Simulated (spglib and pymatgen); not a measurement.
Space group Fm-3m (No. 225); a = b = c = 8.543 Å, α = β = γ = 90.00°

| atom | site | symmetry | x | y | z |
|---|---|---|---|---|---|
| Ba | 8c | -43m | 0.2500 | 0.2500 | 0.2500 |
| Eu | 4b | m-3m | 0.5000 | 0.5000 | 0.5000 |
| Mo | 4a | m-3m | 0.0000 | 0.0000 | 0.0000 |
| O | 24e | 4m.m | 0.0000 | 0.0000 | 0.2271 |

Problem. Which lines does a powder of this crystal give with Co Kα radiation (λ = 1.79026 Å)?

Solution. Simulated powder pattern, Co Kα, λ = 1.79026 Å (kinematic, ideal powder, no thermal factors, no anomalous dispersion; the 30 strongest lines at most, above 1 %, up to 2θ = 90°):

| 2θ (°) | d (Å) | I/Imax (%) | hkl |
|---|---|---|---|
| 20.91 | 4.932 | 1.2 | (111) |
| 34.48 | 3.020 | 100 | (220) |
| 40.67 | 2.576 | 1.9 | (311) |
| 42.56 | 2.466 | 1.9 | (222) |
| 49.56 | 2.136 | 29 | (400) |
| 54.35 | 1.960 | 1.4 | (331) |
| 61.77 | 1.744 | 38 | (422) |
| 72.70 | 1.510 | 18 | (440) |
| 83.01 | 1.351 | 19 | (620) |

The structure is the DFT-relaxed one (GGA, GGA+U or r2SCAN) of Materials Project entry mp-1205758. By spglib and pymatgen, symprec 0.01 Å.
